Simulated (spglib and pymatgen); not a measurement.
K₂NaMnF₆: a form to analyse

A powder of K$_{2}$NaMnF$_{6}$ is tetragonal.

Simulated powder pattern, Mo Kα, λ = 0.71073 Å (kinematic, ideal powder, no thermal factors, no anomalous dispersion; the 18 strongest lines at most, above 1 %, up to 2θ = 45°):

| 2θ (°) | I/Imax (%) |
|---|---|
| 8.36 | 44 |
| 9.81 | 12 |
| 13.56 | 100 |
| 13.89 | 48 |
| 16.76 | 49 |
| 18.74 | 51 |
| 19.69 | 85 |
| 23.40 | 21 |
| 23.98 | 36 |
| 27.31 | 55 |
| 27.98 | 24 |
| 30.00 | 9.7 |
| 31.21 | 9.4 |
| 31.36 | 9.4 |
| 33.89 | 23 |
| 36.14 | 9.6 |
| 36.79 | 11 |
| 37.17 | 9.6 |

Problem. What lattice and cell parameters give these lines?

Solution. Centring I, a = 5.8798 Å, b = 5.8798 Å, c = 8.7294 Å, α = 90.00°, β = 90.00°, γ = 90.00°. Lines: 8.36° (101), 9.81° (110), 13.56° (112), 13.89° (200), 16.76° (202), 18.74° (004), 19.69° (220), 23.40° (204), 23.98° (312), 27.31° (224), 27.98° (400), 30.00° (116), 31.21° (332), 31.36° (420), 33.89° (404), 36.14° (316), 36.79° (424), 37.17° (512). The structure behind the pattern has space group I4/mmm (No. 139); the lines alone need not fix it.

Structure: Materials Project mp-1079339, relaxed with DFT. Analysis: spglib and pymatgen, 0.01 Å.
